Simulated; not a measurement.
Species: C5H5NO, SMILES `Oc1ccccn1` (H–O–C–N torsion 0°) (charge 0, multiplicity 1), formula C₅H₅NO.

### Question
How many basis functions does frozen-core CCSD(T)/cc-pVTZ // PBE0-D4/def2-SVP run with an electronic-structure code use, how many core orbitals are frozen, and how many electrons are correlated?

### Answer
280 basis functions and 7 frozen orbitals, which leaves 36 correlated electrons. Core time is of the order of minutes.
